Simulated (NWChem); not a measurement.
System: C$_{2}$H$_{4}$AlCl; SMILES [CH]([AlH][Cl])=C

All runs: NWChem. Pople sets run with spherical d functions. B3LYP is NWChem's, with the RPA form of VWN correlation. Each level has its own optimisation; frequencies are unscaled. One conformer.

```
level                                 r Al–H (Å)  r Al–Cl (Å)  r Al–C (Å)  r C–C (Å)  highest harmonic frequency (cm⁻¹)  lowest (cm⁻¹)  zero-point energy (kcal/mol)  dipole (D)
------------------------------------  ----------  -----------  ----------  ---------  ---------------------------------  -------------  ----------------------------  ----------
B3LYP/6-31G*                               1.580        2.126       1.937      1.345                               3207            107                          31.7        2.27
LDA (Slater exchange, VWN5)/def2-SVP       1.592        2.105       1.926      1.345                               3112            119                          30.6        1.67
PBE0/def2-SVP                              1.579        2.114       1.936      1.343                               3220            111                          31.7        1.82
```
